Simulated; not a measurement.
AlF, SMILES `[F][Al]` (excited triplet) (charge 0, multiplicity 3). This triplet is an excited state, 3.28 eV above the relaxed singlet at the level composite: frozen-core CCSD(T) with HF/cc-pV5Z and the correlation energy extrapolated as X^-3 from cc-pVQZ and cc-pV5Z, plus CCSDT(Q) minus CCSD(T) in cc-pVTZ // B3LYP-D3(BJ)/def2-TZVP.

Calculation: the program with PBE0/cc-pVTZ // B3LYP-D3(BJ)/def2-TZVP.

Input for the program:
```yaml
crystal:
  periodic: [false, false, false]
  atoms:
    - { symbol: F, position_ang: [0.832727, -0.000004, -0.000003] }
    - { symbol: Al, position_ang: [-0.832727, 0.000004, 0.000003] }
basis:
  gaussian: { orbitals: cc-pVTZ }
hamiltonian:
  xc: pbe0
magnetization:
  spin_polarized: true
  initial_magnetization: 2
```

Output:

```
Functional definition: PBE0
431 factors; their error is unknown
mean field evaluation 1: about -9305.3397 eV, gradient 2.6e1 eV
mean field evaluation 2: about -9296.0411 eV, gradient 6.1e1 eV
mean field evaluation 4: about -9307.6899 eV, gradient 4.3e-1 eV
mean field evaluation 8: about -9307.7108 eV, gradient 9.1e-3 eV
mean field -9307.71077788 eV, -342.0520620941 hartree, gradient 1.1e-5 eV, S^2 2.000811; 0 other end points of the search recorded, 0 dependent functions left out
reference -9307.71080439 eV, -342.0520630684 hartree; 12, 10 occupied and 52, 54 virtual orbitals, 431 factors
Total energy: -9307.71080439 eV, -342.0520630684 hartree
```
